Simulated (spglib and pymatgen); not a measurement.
# LiMnN2: a form to analyse

```cif
data_Li4Mn4N8
_chemical_formula_sum 'Li4 Mn4 N8'
_space_group_name_H-M_alt 'I-42d'
_space_group_IT_number 122
_space_group_name_Hall 'I -4 2bw'
_cell_length_a 4.56138
_cell_length_b 4.56138
_cell_length_c 8.39212
_cell_angle_alpha 90.000
_cell_angle_beta 90.000
_cell_angle_gamma 90.000
loop_
_atom_site_label
_atom_site_type_symbol
_atom_site_symmetry_multiplicity
_atom_site_Wyckoff_symbol
_atom_site_fract_x
_atom_site_fract_y
_atom_site_fract_z
_atom_site_occupancy
Li1 Li 4 b 0.00000 0.00000 0.50000 1
Mn1 Mn 4 a 0.00000 0.00000 0.00000 1
N1 N 8 d 0.25000 0.31848 0.37500 1
```

Q: List the strongest reflections for Co Kα radiation (λ = 1.79026 Å).

A: Simulated powder pattern, Co Kα, λ = 1.79026 Å (kinematic, ideal powder, no thermal factors, no anomalous dispersion; the 30 strongest lines at most, above 1 %, up to 2θ = 90°):

```
2θ (°)  d (Å)  I/Imax (%)    hkl
------  -----  ----------  -----
25.81   4.008         100  (101)
40.98   2.557          70  (112)
44.09   2.385          12  (103)
46.22   2.281         8.9  (200)
50.51   2.098         2.8  (004)
53.69   1.982          15  (211)
65.79   1.648          13  (213)
67.43   1.613          10  (220)
69.26   1.575         3.1  (105)
70.86   1.544          19  (204)
73.50   1.496         1.7  (301)
82.02   1.364          15  (312)
84.14   1.336         3.8  (303)
87.36   1.296         5.6  (215)
88.46   1.283         6.7  (116)
88.87   1.279         3.7  (224)
```

The structure is the DFT-relaxed one (GGA, GGA+U or r2SCAN) of Materials Project entry mp-1246000. By spglib and pymatgen, symprec 0.01 Å.
